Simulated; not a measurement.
DFT, LDA, plane waves, the program's default PAW files, spin-polarised: Ba(MnGe)2, supercell, atoms displaced (from the phase in space group 139, mp-22412) (Mn4Ge4Ba2), 10 atoms, spin-polarised from a ferromagnetic start (5 μB on Mn). Basis and mesh were picked for this test and aren't claimed converged.

```
Quantity                                                                   Result
---------------------------------------  ----------------------------------------
cell                                     6.81, 13.61, 6.81 Å; 143.3, 143.3, 52.9°
distance to the nearest atom                                       2.43 to 3.47 Å
task                                                                 single point
k mesh                                                                      4×2×6
hamiltonian.xc                                                                lda
kind of files                                                                 paw
scf.occupations.method                                                   gaussian
scf.occupations.width                                                     0.05 eV
output.forces                                                                true
magnetization.spin_polarized                                                 true
binding of workers (--pin)                                                    off
k-point pools (--kpoint-pools)                                                  1
memory maximum (--max-ram)                                                   8GiB
accuracy                                                         medium (default)
basis.precision                                                    auto (default)
basis.xc_grid                                                         1 (default)
scf.eigensolver.kind                                               auto (default)
scf.convergence.dr2_threshold                                     1e-07 (default)
scf.lower_state_search                                            light (default)
k-points after symmetry (for each spin)                                        28
bands at the start                                                             94
electrons                                                                     136
plane waves at Γ                                                             4375
cutoff (eV)                                                                   420
FFT grid                                                                 30×60×48
symmetry operations                                                             1
```

Settings of this run: scf.mixing.algorithm = anderson, scf.mixing.preconditioner = auto, scf.mixing.ndim = 1, scf.algorithm = auto; 4 threads.

```tsv
iteration	dr2 (eV)	Hψ
1	4.09e0	29088
2	2.19e0	9637
3	1.61e0	6710
4	1.28e0	6248
5	9.21e-1	6112
6	6.49e-1	6800
7	4.96e-1	7099
8	3.52e-1	7731
9	2.02e-1	7341
10	1.50e-1	6560
11	9.10e-2	6186
12	5.95e-2	5400
13	3.96e-2	5295
14	2.65e-2	5320
…	…	…
27	2.11e-4	5294
28	1.52e-4	5298
29	1.10e-4	5284
30	7.94e-5	5283
31	5.77e-5	5301
32	4.21e-5	5288
33	3.08e-5	5294
34	2.26e-5	5307
…	…	…
46	6.88e-7	5276
47	5.21e-7	5325
48	3.94e-7	5304
49	2.98e-7	5289
50	2.26e-7	5282
51	1.71e-7	5278
52	1.30e-7	5283
53	9.83e-8	9683
```

It converged after 53 SCF iterations.

The cycle is slow. Which setting should be changed?

This is not unique; one that fits is scf.mixing.ndim = 16 (21 SCF iterations) or scf.mixing.ndim = not set (22 SCF iterations) or scf.mixing.ndim = 4 (22 SCF iterations), all else kept. With more settings changed, the fewest of all runs of this system: scf.mixing.algorithm = auto (default), scf.mixing.preconditioner = ldos, scf.mixing.ndim = not set (11). In that run the program took: scf.eigensolver.kind band_cg, --slots 4. The first change moves the result by: energy under 0.001 meV/atom, forces (largest component) 0.11 meV/Å, magnetization under 0.001 μB/atom, absolute magnetization under 0.001 μB/atom. Counts are of single runs.

Keys are those of the program.
